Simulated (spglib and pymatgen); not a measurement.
```yaml
crystal:
  lattice:
    - [6.68902, 0.00000, 0.00000]
    - [0.00000, 6.68902, 0.00000]
    - [0.00000, 0.00000, 5.96272]
  atoms:
    - { symbol: Ba, position: [0.00000, 0.00000, 0.00000] }
    - { symbol: Ba, position: [0.50000, 0.50000, 0.00000] }
    - { symbol: Gd, position: [0.82450, 0.67550, 0.50000] }
    - { symbol: Gd, position: [0.17550, 0.32450, 0.50000] }
    - { symbol: Gd, position: [0.32450, 0.82450, 0.50000] }
    - { symbol: Gd, position: [0.67550, 0.17550, 0.50000] }
    - { symbol: Pt, position: [0.50000, 0.00000, 0.00000] }
    - { symbol: Pt, position: [0.00000, 0.50000, 0.00000] }
    - { symbol: O, position: [0.50000, 0.50000, 0.50000] }
    - { symbol: O, position: [0.00000, 0.00000, 0.50000] }
    - { symbol: O, position: [0.13994, 0.63994, 0.25805] }
    - { symbol: O, position: [0.86006, 0.36006, 0.74195] }
    - { symbol: O, position: [0.36006, 0.13994, 0.25805] }
    - { symbol: O, position: [0.63994, 0.86006, 0.74195] }
    - { symbol: O, position: [0.86006, 0.36006, 0.25805] }
    - { symbol: O, position: [0.13994, 0.63994, 0.74195] }
    - { symbol: O, position: [0.63994, 0.86006, 0.25805] }
    - { symbol: O, position: [0.36006, 0.13994, 0.74195] }
```

Write the same structure as an XYZ file.


```xyz
18
Lattice="6.6890 0.0000 0.0000 0.0000 6.6890 0.0000 0.0000 0.0000 5.9627" Properties=species:S:1:pos:R:3 pbc="T T T"
Ba     0.0000     0.0000     0.0000
Ba     3.3445     3.3445     0.0000
Gd     5.5151     4.5184     2.9814
Gd     1.1739     2.1706     2.9814
Gd     2.1706     5.5151     2.9814
Gd     4.5184     1.1739     2.9814
Pt     3.3445     0.0000     0.0000
Pt     0.0000     3.3445     0.0000
O      3.3445     3.3445     2.9814
O      0.0000     0.0000     2.9814
O      0.9361     4.2806     1.5387
O      5.7530     2.4084     4.4240
O      2.4084     0.9361     1.5387
O      4.2806     5.7530     4.4240
O      5.7530     2.4084     1.5387
O      0.9361     4.2806     4.4240
O      4.2806     5.7530     1.5387
O      2.4084     0.9361     4.4240
```

Coordinates from mp-19750 of the Materials Project (computed, not measured). (spglib and pymatgen; tolerance 0.01 Å.)
